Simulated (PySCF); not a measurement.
Br₃Si, SMILES Br[Si](Br)Br, multiplicity 2.

The structure is a stationary point at B3LYP-D3(BJ)/def2-SVP. The isomer is the one that the SMILES or the coordinates give; other isomers of the formula were not compared.

Level of theory: PBE/def2-TZVP (PySCF).

Gas-phase values at a fixed geometry.

Problem. Estimate the frontier levels, dipole moment and polarisability. (The exact figures need the calculation; the answer reports its results.)

Solution. 
```
Item                                                                                                              Value
---------------------------------------------------------------------------------------------  ------------------------
α spin, highest occupied and lowest empty level                                                      -5.88 and -2.05 eV
β spin, highest occupied and lowest empty level                                                      -7.34 and -4.63 eV
dipole moment                                                                                                 0.079 e·Å
quadrupole, principal values (traceless, Buckingham form, about the centre of nuclear charge)    -0.29, -0.29, 0.58 D·Å
mean static polarisability                                                                        90.5 bohr³ (13.41 Å³)
polarisability, principal values                                                               64.0, 103.7, 103.7 bohr³
⟨S²⟩                                                                                            0.753 (pure state 0.75)
```
